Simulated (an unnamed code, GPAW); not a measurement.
## Dielectric function and optical constants of InF (model structure)

Aim: the dielectric function of InF (model structure), and the optical constants that follow from it. The cell was made here by substitution or stacking, whether or not such a phase is known. It was built so: All Tl replaced by In in the I4/mmm structure of TlF. The cell is first relaxed with the unnamed code.

Program: GPAW 26.7.0. Level of theory: DFT, PBE, plane-wave PAW (GPAW data sets), scalar-relativistic, RPA, optical limit. Results are calculated unless marked as measured.

## Step 1: The structure

The structure is tetragonal, space group I4/mmm (No. 139). Conventional cell: a = 3.753 Å, b = 3.753 Å, c = 6.038 Å, α = 90.00°, β = 90.00°, γ = 90.00°. Nearest to In lie 4 F at 2.65 Å. F has 4 In at 2.65 Å nearest. All Tl replaced by In in the I4/mmm structure of TlF. Farther neighbours and most contacts between anions are not listed.

Structure file:

```cif
data_structure
_symmetry_space_group_name_H-M 'P 1'
_symmetry_Int_Tables_number 1
_cell_length_a 4.0197
_cell_length_b 4.0197
_cell_length_c 4.0197
_cell_angle_alpha 124.341
_cell_angle_beta 124.341
_cell_angle_gamma 82.633
_cell_volume 42.53
loop_
_atom_site_label
_atom_site_type_symbol
_atom_site_fract_x
_atom_site_fract_y
_atom_site_fract_z
_atom_site_occupancy
In1 In 0.00000 0.00000 0.00000 1
F2 F 0.50000 0.50000 0.00000 1
```

## Step 2: Relaxation

Spectra hang on bond lengths, so the cell is first brought to its minimum.

This step: DFT, PBE, plane-wave PAW, default files, scalar-relativistic, relaxation (unnamed code).

The input, input.yaml:

```yaml
crystal:
  lattice:
    - [-1.87657723, 1.87657723, 3.01909901]
    - [1.87657723, -1.87657723, 3.01909901]
    - [1.87657723, 1.87657723, -3.01909901]
  atoms:
    - { symbol: In, position: [0.0, 0.0, 0.0] }
    - { symbol: F, position: [0.5, 0.5, 0.0] }
kpoints:
  mp_grid: { grid: [8, 8, 8] }
scf:
  occupations: { method: fermi_dirac, width: 0.05 }
hamiltonian:
  xc: pbe
output:
  forces: true
  stress: true
  write_density: true
  write_potential: true
  elf: true
  volumetric_format: npy
relax:
  f_tol: 0.02
  max_steps: 50
  cell: {}
```

Run with:

```sh
$ dft run input.yaml --threads 1 --pin off --max-ram 4096MiB --backend cpu --events-out ev --progress --plain --runs-dir out
```

Numbers of over 12 decimals in the logs are rounded to 6 here.

What it wrote:

```text
Engine: dft, aarch64-unknown-linux-gnu
Pseudopotentials: kind: paw
Pseudopotential: In, paw, valence charge 13, recommended cutoff 420 eV (normal), In.paw
Pseudopotential: F, paw, valence charge 7, recommended cutoff 420 eV (normal), F.paw
Functional definition: PBE
  parameter kappa = 0.804
  parameter beta = 0.066725
  exchange = pbe_x(kappa = kappa, mu = beta*pi^2/3)
  correlation = pbe_c(beta = beta)
Crystal: 2 atoms, lattice volume = 42.528 Å³
Basis set: ecut = 420 eV, 815 PW (Γ), exchange–correlation on 54×54×54 points (8 copies of the dense FFT grid, shifted against one another)
Bands: 14, of which v1, the nominal top of the filled ones, is band 10 counted from 1 (9 counted from 0)
Symmetry: 16 space group operations
Space group: I4/mmm (ITA 139), of the structure as read, at distance tolerance 3.5e-5 Å
k-points: 59 of 512
Non-local potential: In, projectors of the file, l = 0: 2, l = 1: 2, l = 2: 2, l = 3: 2
Non-local potential: F, projectors of the file, l = 0: 2, l = 1: 2, l = 2: 1
PAW form: soft (Blöchl's): semilocal exchange-correlation on the pseudo side does not see the compensation charge
PAW one-centre angular grid: In, 590 points (default); XC on 64 Gauss nodes
PAW one-centre angular grid: F, 110 points (default); XC on 64 Gauss nodes
Initial density: superposition of atomic densities (neutral atoms: chi_scale 0, normalization atom), corrected by the library's trained network
Initial wavefunctions: pseudopotential atomic-orbital guess
Functional: x = pbe(κ = 0.804, μ = 0.219515), c = pbe(β = 0.066725)
SCF iter   1: F=—  HF=-6406.456579 eV  |F-HF|=—  |Δ(HF+E_count)|=         —  Δρ=1.81e-3  dr2=6.65e-4  ethr=1.77e-3  ⟨swp⟩=5.7  Hψ=4471  notcnv=0
preconditioner: auto → none  [insulator: Δε(μ)=0.975 eV  Ē_g=16.554 eV  σ=0.050 eV  W_gap=1.00  n_scr=14 (ndim 8)  ℏωp=25.5 eV  f_vac=0.012  D(μ)=0.00/eV (n_scr^D=0)  ε∞_Penn≈3.4]
SCF iter   2: F=—  HF=-6406.456118 eV  |F-HF|=—  |Δ(HF+E_count)|=   4.61e-4  Δρ=1.38e-3  dr2=4.29e-4  ethr=3.33e-6  ⟨swp⟩=2.0  Hψ=1885  notcnv=0
SCF iter   3: F=—  HF=-6406.456081 eV  |F-HF|=—  |Δ(HF+E_count)|=   3.71e-5  Δρ=5.63e-4  dr2=4.76e-5  ethr=2.14e-6  ⟨swp⟩=2.0  Hψ=1157  notcnv=0
SCF iter   4: F=—  HF=-6406.456179 eV  |F-HF|=—  |Δ(HF+E_count)|=   9.81e-5  Δρ=2.37e-4  dr2=1.78e-5  ethr=2.38e-7  ⟨swp⟩=2.0  Hψ=1355  notcnv=0
SCF iter   5: F=—  HF=-6406.456173 eV  |F-HF|=—  |Δ(HF+E_count)|=   5.89e-6  Δρ=9.26e-5  dr2=2.87e-6  ethr=8.89e-8  ⟨swp⟩=2.0  Hψ=1124  notcnv=0
SCF iter   6: F=—  HF=-6406.456172 eV  |F-HF|=—  |Δ(HF+E_count)|=   9.43e-7  Δρ=2.49e-5  dr2=1.48e-7  ethr=1.44e-8  ⟨swp⟩=2.0  Hψ=1354  notcnv=0
SCF iter   7: F=-6406.456172 eV  HF=-6406.456172 eV  |F-HF|=2.58e-8  |Δ(HF+E_count)|=   4.62e-8  Δρ=9.96e-6  dr2=2.36e-8  ethr=5.00e-10  ⟨swp⟩=7.8  Hψ=4461  notcnv=0
SCF 1 converged in 7 iterations: F = -6406.456172 eV  dr2 = 2.36e-8
  greatest PAW one-centre occupation: 0.986 electrons in one spin orbital (limit 2), on the In atom at site 0 (counted from 0), in its partial waves of l = 2
relax step   1: F+E_penalty+E_count = -6406.45617171 eV  Δ(F+E_penalty+E_count) = +0.000e0 eV  max|allowed force component| = 1.888e-28 eV/Å  Δτ_max = 0.0000 Å  P = +1.729 GPa  Ω = 42.528 Å³  (7 SCF iters, dr2 threshold 1.00e-7 eV, accepted)
Crystal: 2 atoms, lattice volume = 44.816 Å³
Basis set: ecut = 420 eV, 887 PW (Γ), exchange–correlation on 54×54×54 points (8 copies of the dense FFT grid, shifted against one another)
Initial density: handed on by an earlier stage of this run
Initial wavefunctions: those handed on with the density
iter 1 solved again at ethr=1.05e-4 eV; its pass at ethr=3.10e-3 eV (dr2=2.11e-2 eV) is discarded
SCF iter   1: F=—  HF=-6406.473801 eV  |F-HF|=—  |Δ(HF+E_count)|=         —  Δρ=5.98e-3  dr2=2.11e-2  ethr=1.05e-4  ⟨swp⟩=1.0  Hψ=5746  notcnv=0
preconditioner: auto → none  [insulator: Δε(μ)=1.273 eV  Ē_g=16.313 eV  σ=0.050 eV  W_gap=1.00  n_scr=14 (ndim 8)  ℏωp=24.8 eV  f_vac=0.030  D(μ)=0.00/eV (n_scr^D=0)  ε∞_Penn≈3.3]
SCF iter   2: F=—  HF=-6406.471431 eV  |F-HF|=—  |Δ(HF+E_count)|=   2.37e-3  Δρ=7.78e-3  dr2=1.59e-2  ethr=1.05e-4  ⟨swp⟩=2.0  Hψ=1652  notcnv=0
SCF iter   3: F=—  HF=-6406.467746 eV  |F-HF|=—  |Δ(HF+E_count)|=   3.68e-3  Δρ=1.17e-3  dr2=3.93e-4  ethr=7.94e-5  ⟨swp⟩=2.1  Hψ=1523  notcnv=0
SCF iter   4: F=—  HF=-6406.467558 eV  |F-HF|=—  |Δ(HF+E_count)|=   1.89e-4  Δρ=2.10e-4  dr2=8.41e-6  ethr=1.97e-6  ⟨swp⟩=2.5  Hψ=1296  notcnv=0
SCF iter   5: F=—  HF=-6406.467549 eV  |F-HF|=—  |Δ(HF+E_count)|=   9.07e-6  Δρ=3.14e-5  dr2=1.83e-7  ethr=1.00e-9  ⟨swp⟩=6.8  Hψ=5169  notcnv=0
SCF iter   6: F=-6406.467549 eV  HF=-6406.467549 eV  |F-HF|=1.18e-8  |Δ(HF+E_count)|=   2.71e-7  Δρ=6.68e-6  dr2=1.37e-8  ethr=9.14e-10  ⟨swp⟩=6.1  Hψ=4949  notcnv=0
SCF 2 converged in 6 iterations: F = -6406.467549 eV  dr2 = 1.37e-8
  greatest PAW one-centre occupation: 0.985 electrons in one spin orbital (limit 2), on the In atom at site 0 (counted from 0), in its partial waves of l = 2
relax step   2: F+E_penalty+E_count = -6406.46754885 eV  Δ(F+E_penalty+E_count) = -1.138e-2 eV  max|allowed force component| = 1.262e-29 eV/Å  Δτ_max = 0.0000 Å  P = -0.616 GPa  Ω = 44.816 Å³  energy of the carried Pulay correction = -4.421e-3 eV  (6 SCF iters, dr2 threshold 2.00e-7 eV, accepted)
Crystal: 2 atoms, lattice volume = 44.158 Å³
Basis set: ecut = 420 eV, 885 PW (Γ), exchange–correlation on 54×54×54 points (8 copies of the dense FFT grid, shifted against one another)
iter 1 solved again at ethr=9.68e-6 eV; its pass at ethr=3.10e-3 eV (dr2=1.94e-3 eV) is discarded
SCF iter   1: F=—  HF=-6406.473968 eV  |F-HF|=—  |Δ(HF+E_count)|=         —  Δρ=2.00e-3  dr2=1.89e-3  ethr=9.68e-6  ⟨swp⟩=1.4  Hψ=5745  notcnv=0
preconditioner: auto → none  [insulator: Δε(μ)=1.123 eV  Ē_g=16.348 eV  σ=0.050 eV  W_gap=1.00  n_scr=14 (ndim 8)  ℏωp=25.0 eV  f_vac=0.022  D(μ)=0.00/eV (n_scr^D=0)  ε∞_Penn≈3.3]
SCF iter   2: F=—  HF=-6406.473796 eV  |F-HF|=—  |Δ(HF+E_count)|=   1.72e-4  Δρ=2.34e-3  dr2=1.45e-3  ethr=9.46e-6  ⟨swp⟩=2.0  Hψ=1514  notcnv=0
SCF iter   3: F=—  HF=-6406.473451 eV  |F-HF|=—  |Δ(HF+E_count)|=   3.45e-4  Δρ=4.09e-4  dr2=3.35e-5  ethr=7.26e-6  ⟨swp⟩=2.0  Hψ=1065  notcnv=0
SCF iter   4: F=—  HF=-6406.473432 eV  |F-HF|=—  |Δ(HF+E_count)|=   1.89e-5  Δρ=3.67e-5  dr2=2.80e-7  ethr=1.68e-7  ⟨swp⟩=2.7  Hψ=1362  notcnv=0
SCF iter   5: F=-6406.473432 eV  HF=-6406.473432 eV  |F-HF|=2.88e-8  |Δ(HF+E_count)|=   1.05e-7  Δρ=9.94e-6  dr2=1.87e-8  ethr=1.00e-9  ⟨swp⟩=8.0  Hψ=4886  notcnv=0
SCF 3 converged in 5 iterations: F = -6406.473432 eV  dr2 = 1.87e-8
relax step   3: F+E_penalty+E_count = -6406.47343249 eV  Δ(F+E_penalty+E_count) = -5.884e-3 eV  max|allowed force component| = 1.381e-30 eV/Å  Δτ_max = 0.0000 Å  P = -0.276 GPa  Ω = 44.158 Å³  energy of the carried Pulay correction = -3.203e-3 eV  (5 SCF iters, dr2 threshold 2.00e-7 eV, accepted)
[... from here on, the SCF cycles and remarks between the steps are left out ...]
relax step   4: F+E_penalty+E_count = -6406.48091291 eV  Δ(F+E_penalty+E_count) = -7.480e-3 eV  max|allowed force component| = 3.747e-29 eV/Å  Δτ_max = 0.0000 Å  P = +0.420 GPa  Ω = 42.774 Å³  energy of the carried Pulay correction = -6.036e-4 eV  (6 SCF iters, dr2 threshold 2.00e-7 eV, accepted)
relax step   5: F+E_penalty+E_count = -6406.48059249 eV  Δ(F+E_penalty+E_count) = +3.204e-4 eV  max|allowed force component| = 9.466e-30 eV/Å  Δτ_max = 0.0000 Å  P = -0.005 GPa  Ω = 43.266 Å³  energy of the carried Pulay correction = -1.559e-3 eV  (5 SCF iters, dr2 threshold 2.00e-7 eV, accepted)
relax step   6: F+E_penalty+E_count = -6406.48687548 eV  Δ(F+E_penalty+E_count) = -6.283e-3 eV  max|allowed force component| = 1.528e-30 eV/Å  Δτ_max = 0.0000 Å  P = +0.225 GPa  Ω = 43.266 Å³  stress off target by 3.79e-1 GPa  SCF on the basis re-selected at this cell (its energy is not comparable with the rows above)  (6 SCF iters)
relax step   7: F+E_penalty+E_count = -6406.48747576 eV  Δ(F+E_penalty+E_count) = -6.003e-4 eV  max|allowed force component| = 1.183e-29 eV/Å  Δτ_max = 0.0000 Å  P = +0.046 GPa  Ω = 43.451 Å³  energy of the carried Pulay correction = -3.715e-4 eV  (5 SCF iters, dr2 threshold 2.00e-7 eV, accepted)
relax step   8: F+E_penalty+E_count = -6406.48745012 eV  Δ(F+E_penalty+E_count) = +2.564e-5 eV  max|allowed force component| = 2.394e-29 eV/Å  Δτ_max = 0.0000 Å  P = +0.007 GPa  Ω = 43.493 Å³  energy of the carried Pulay correction = -4.576e-4 eV  (5 SCF iters, dr2 threshold 1.74e-8 eV, accepted)
relax step   9: F+E_penalty+E_count = -6406.48813703 eV  Δ(F+E_penalty+E_count) = -6.869e-4 eV  max|allowed force component| = 2.981e-29 eV/Å  Δτ_max = 0.0000 Å  P = +0.018 GPa  Ω = 43.493 Å³  stress off target by 5.03e-2 GPa  SCF on the basis re-selected at this cell (its energy is not comparable with the rows above)  (6 SCF iters)
relax step  10: F+E_penalty+E_count = -6406.48815667 eV  Δ(F+E_penalty+E_count) = -1.964e-5 eV  max|allowed force component| = 1.233e-30 eV/Å  Δτ_max = 0.0000 Å  P = +0.007 GPa  Ω = 43.505 Å³  energy of the carried Pulay correction = -2.246e-5 eV  (4 SCF iters, dr2 threshold 6.32e-9 eV, accepted)
iter 1 solved again at ethr=2.05e-7 eV; its pass at ethr=3.10e-3 eV (dr2=4.09e-5 eV) is discarded
SCF iter   1: F=—  HF=-6406.488162 eV  |F-HF|=—  |Δ(HF+E_count)|=         —  Δρ=2.53e-5  dr2=2.25e-8  ethr=2.05e-7  ⟨swp⟩=3.1  Hψ=6507  notcnv=0
eigensolver tolerance schedule: the retry pair's looser diagonalisation over-reported the residual by 1817.50 of it (diagonalisation noise at 0.14 of the residual, at the tolerance the schedule requests for it); recorded, not acted on — ethr = c·dr2/N_el stays at c = 1.0e-1
SCF iter   2: F=—  HF=-6406.488154 eV  |F-HF|=—  |Δ(HF+E_count)|=   7.63e-6  Δρ=1.23e-5  dr2=5.18e-9  ethr=1.13e-10  ⟨swp⟩=2.6  Hψ=1534  notcnv=0
SCF iter   3: F=—  HF=-6406.488155 eV  |F-HF|=—  |Δ(HF+E_count)|=   7.06e-7  Δρ=2.09e-6  dr2=1.08e-9  ethr=2.59e-11  ⟨swp⟩=2.0  Hψ=1416  notcnv=0
SCF iter   4: F=—  HF=-6406.488155 eV  |F-HF|=—  |Δ(HF+E_count)|=   6.63e-9  Δρ=6.73e-7  dr2=9.49e-11  ethr=5.40e-12  ⟨swp⟩=2.0  Hψ=1354  notcnv=0
SCF iter   5: F=—  HF=-6406.488155 eV  |F-HF|=—  |Δ(HF+E_count)|=  3.76e-10  Δρ=3.63e-7  dr2=2.33e-11  ethr=1.00e-12  ⟨swp⟩=6.3  Hψ=3806  notcnv=0
SCF iter   6: F=-6406.488155 eV  HF=-6406.488155 eV  |F-HF|=1.82e-12  |Δ(HF+E_count)|=  2.23e-10  Δρ=7.94e-8  dr2=1.48e-12  ethr=1.00e-12  ⟨swp⟩=5.1  Hψ=3230  notcnv=0
SCF 11 converged in 6 iterations: F = -6406.488155 eV  dr2 = 1.48e-12
relax step  11: F+E_penalty+E_count = -6406.48815516 eV  Δ(F+E_penalty+E_count) = +1.515e-6 eV  max|allowed force component| = 9.417e-30 eV/Å  Δτ_max = 0.0000 Å  P = +0.007 GPa  Ω = 43.505 Å³  stress off target by 1.36e-2 GPa  SCF on the basis re-selected at this cell (its energy is not comparable with the rows above)  (6 SCF iters)
basis re-selected at this cell: Δ(F+E_penalty+E_count) = +1.515e-6 eV, ΔP = +0.000 GPa vs the last step (what re-selecting the basis moved, of the pressure what is left beyond the Pulay correction that the steps carried, after the strain that the cell walked since its last selection, with what the two solves' SCF thresholds leave and, on support functions, any second-order correction that the steps lacked; it is no m [...]
SCF converged after 6 iterations
Free energy (F): -6406.488155 eV
Harris-Foulkes:  -6406.488155 eV  (|F-HF|=1.82e-12)
Internal energy: -6406.488155 eV  (E = F + TS)
E sigma→0 (E₀):  -6406.488155 eV
Entropy (-TS):   -0.000000 eV (-0.000 meV/atom)
Fermi energy:    5.912061 eV
--- Per-component energies (eV) ---
  E_band       = -95.649884
  E_kinetic    = 443.711198
  E_local      = -1782.019659  (includes V_loc(G=0)·N_el)
  E_nonlocal   = 439.188301
  E_hartree    = 682.116776
  E_xc         = -295.957223
  E_vxc        = -201.906029  (∫ρ·V_xc dr)
  E_paw        = -4348.804226  (= ΣΔE_a)
  E_vpaw       = -358.859259  (= ΣTr[D̂ρ^β])
  E_aug_tail   = 0.002060  (compensation charges beyond the density's cutoff)
  E_ewald      = -1544.725381
  E_smearing   = -0.000000  (= −TS)
  E_closure    = 0.000000  (closes the sum)
  Σ components = -6406.488155   (vs F -6406.488155, Δ=0.00e0)
--- Forces (eV/Å), atoms counted from 1 ---
  atom   1  In     0.00000000     0.00000000    -0.00000000
  atom   2  F     -0.00000000    -0.00000000    -0.00000000
  max |Σ_I F_I| component: 1.90e-29 eV/Å
--- Stress (GPa, compression-positive) ---
        0.013648       0.000000       0.000000
        0.000000       0.013648      -0.000000
        0.000000       0.000000      -0.006084
  P = ⅓ Tr σ = 0.0071 GPa (0.071 kbar)
--- Band table (eV; the first three rows and the last of 59) ---
  k-point 0: bands = [... 6 lower, 0.8266, 2.0220, 2.0220, 2.0254, 13.8458, 13.8605, 13.8605, 16.7493]
  k-point 1: bands = [... 6 lower, 0.5875, 1.9795, 1.9831, 2.6208, 12.3111, 13.0442, 13.0545, 14.9566]
  k-point 2: bands = [... 6 lower, 0.4921, 1.8666, 1.8709, 3.5320, 9.9698, 12.0744, 12.0823, 13.6326]
  k-point 58: bands = [... 6 lower, 0.9532, 1.6851, 1.6851, 3.6509, 8.3717, 11.3774, 11.3774, 12.5974]
--- Relaxed structure (8 steps of the walk, 8 accepted, 3 SCFs on fresh bases) ---
  F+E_penalty+E_count = -6406.48815516 eV   max|allowed force component| = 9.417e-30 eV/Å   (the final SCF, on the basis selected at the relaxed cell)
  cell:  # Å, volume = 43.5049 Å³
    - [-1.973095, 1.973095, 2.793714]
    - [1.973095, -1.973095, 2.793714]
    - [1.973095, 1.973095, -2.793714]
  atoms:
    - { symbol: In, position: [0, 0, 0] }
    - { symbol: F, position: [0.5, 0.5, 0] }
```

The job ended after 19 s (1 thread of Arm Neoverse V2, shared host; peak memory 0.34 GiB).

Step by step:

```
step  energy less that of the first step (eV)  largest force component (eV/Å)  pressure (GPa)  volume (Å³)
   1                                   0.0000                          0.0000            1.73        42.53
   2                                  -0.0114                          0.0000           -0.62        44.82
   3                                  -0.0173                          0.0000           -0.28        44.16
   4                                  -0.0247                          0.0000            0.42        42.77
   5                                  -0.0244                          0.0000           -0.01        43.27
  6*                                  -0.0307                          0.0000            0.23        43.27
   7                                  -0.0313                          0.0000            0.05        43.45
   8                                  -0.0313                          0.0000            0.01        43.49
  9*                                  -0.0320                          0.0000            0.02        43.49
  10                                  -0.0320                          0.0000            0.01        43.50
 11*                                  -0.0320                          0.0000            0.01        43.50
```

Relaxation steps marked * repeat the geometry before them on a plane-wave basis chosen anew for their cell, so energy and pressure can jump there.

The run keeps the 16 symmetry operations that it works with, so distortions that break them were not tested.

```
     cell as run  before   after  change
           a (Å)   4.020   3.949  -1.8 %
           b (Å)   4.020   3.949  -1.8 %
           c (Å)   4.020   3.949  -1.8 %
           α (°)  124.34  120.04  -3.5 %
           β (°)  124.34  120.04  -3.5 %
           γ (°)   82.63   89.93  +8.8 %
volume (Å³/atom)   21.26   21.75  +2.3 %
```

Final coordinates:

```cif
data_structure
_symmetry_space_group_name_H-M 'P 1'
_symmetry_Int_Tables_number 1
_cell_length_a 3.9486
_cell_length_b 3.9486
_cell_length_c 3.9486
_cell_angle_alpha 120.040
_cell_angle_beta 120.040
_cell_angle_gamma 89.932
_cell_volume 43.50
loop_
_atom_site_label
_atom_site_type_symbol
_atom_site_fract_x
_atom_site_fract_y
_atom_site_fract_z
_atom_site_occupancy
In1 In 0.00000 0.00000 0.00000 1
F2 F 0.50000 0.50000 0.00000 1
```

The relaxation ends with a pressure of 0.01 GPa.

[end of part 1 of 3]

[Machine, clock and banner lines and Python warnings are left out of the logs.]

[Logs are printed without paths, hosts, clocks, repeated set-up lines and the standing remarks that a program may print on its own settings, such as how far it seeks lower states.]

[Hosts, paths, dates, database ids (printed as entryN), source tags and the programs' standing remarks are cut or masked in the printed files.]
